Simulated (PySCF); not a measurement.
Metal–ligand bonds in Cd(OCH3)1–Y. Isolated molecules, 0 K electronic values unless said otherwise. One relaxed conformer stands for each flexible species; it need not be the lowest. Multiplicities are imposed; where one is given, others were not computed. Strings in code marks are SMILES.

The HOMO–LUMO gap from two functionals at the same geometries (r2SCAN-D4/def2-SVP), both in PySCF: PBE-D3(BJ)/def2-TZVP and TPSSh-D3(BJ)/def2-TZVP. 

| species | PBE-D3(BJ)/def2-TZVP (eV) |
|---|---|
| Y = Cl ([Cd(OCH3)(Cl)]) | 3.27 |
| Y = Br ([Cd(OCH3)(Br)]) | 3.20 |
| Y = OH | 3.39 |
| Y = NH2 | 3.51 |
| Y = CH3 ([Cd(OCH3)(CH3)]) | 3.94 |
| Y = OCH3 | 3.29 |
| Y = N(CH3)2 ([Cd(OCH3)(N(CH3)2)]) | 2.74 |
| Y = SH ([Cd(OCH3)(SH)]) | 3.46 |

Question: What does TPSSh-D3(BJ)/def2-TZVP give for each?

Answer: 
- Y = Cl ([Cd(OCH3)(Cl)]): 4.47
- Y = Br ([Cd(OCH3)(Br)]): 4.39
- Y = OH: 4.60
- Y = NH2: 4.68
- Y = CH3 ([Cd(OCH3)(CH3)]): 5.10
- Y = OCH3: 4.51
- Y = N(CH3)2 ([Cd(OCH3)(N(CH3)2)]): 3.80
- Y = SH ([Cd(OCH3)(SH)]): 4.65
Over these rows, drawn at random from the members with no instability flagged (it was tested for open shells, ions and some series alone), PBE minus TPSSh-D3(BJ): mean -1.18 eV, from -1.22 eV to -1.07 eV.
